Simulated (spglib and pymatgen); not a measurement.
```cif
data_As4Au2Ce2
_chemical_formula_sum 'Ce2 As4 Au2'
_space_group_name_H-M_alt 'P4/nmm :1'
_space_group_IT_number 129
_space_group_name_Hall 'P 4ab 2ab -1ab'
_cell_length_a 4.10642
_cell_length_b 4.10642
_cell_length_c 10.04541
_cell_angle_alpha 90.000
_cell_angle_beta 90.000
_cell_angle_gamma 90.000
loop_
_space_group_symop_operation_xyz
  'x, y, z'
  '-y+1/2, x+1/2, z'
  '-x, -y, z'
  'y+1/2, -x+1/2, z'
  'x+1/2, -y+1/2, -z'
  '-y, -x, -z'
  '-x+1/2, y+1/2, -z'
  'y, x, -z'
  '-x+1/2, -y+1/2, -z'
  'y, -x, -z'
  'x+1/2, y+1/2, -z'
  '-y, x, -z'
  '-x, y, z'
  'y+1/2, x+1/2, z'
  'x, -y, z'
  '-y+1/2, -x+1/2, z'
loop_
_atom_site_label
_atom_site_type_symbol
_atom_site_symmetry_multiplicity
_atom_site_Wyckoff_symbol
_atom_site_fract_x
_atom_site_fract_y
_atom_site_fract_z
_atom_site_occupancy
Ce1 Ce 2 c 0.00000 0.50000 0.22843 1
As1 As 2 c 0.50000 0.00000 0.31361 1
As2 As 2 a 0.00000 0.00000 0.00000 1
Au1 Au 2 b 0.50000 0.50000 0.50000 1
```

### Question
How many optical modes are there at Γ, of which symmetry, and which show in IR and Raman spectra?

### Answer
Point group 4/mmm, 8 atoms in the primitive cell, 24 modes. Γ = 2A1g + 2B1g + 4Eg + 4A2u + 4Eu. Acoustic: A2u + Eu. IR active: 3A2u + 3Eu. Raman active: 2A1g + 2B1g + 4Eg. Silent: none. (Labels as in phonopy's character tables, standard setting.)

### Question
Can this crystal be polar, piezoelectric or chiral, and how many independent tensor components has it?

### Answer
```
Quantity                                                                               Result
------------------------  -------------------------------------------------------------------
Point group                                                                             4/mmm
Centre of inversion                                                                       yes
Chiral (Sohncke) group                                                                     no
Spontaneous polarisation                                                            forbidden
Dielectric tensor                                       2 independent; non-zero ε11, ε22, ε33
Piezoelectric tensor                                                                 all zero
Elastic tensor            6 independent; non-zero C11, C12, C13, C22, C23, C33, C44, C55, C66
```

(Cartesian frame: a along x, b in the xy plane; Voigt indices.)

The structure is the DFT-relaxed one (GGA, GGA+U or r2SCAN) of Materials Project entry mp-1226657. (spglib and pymatgen; tolerance 0.01 Å.)
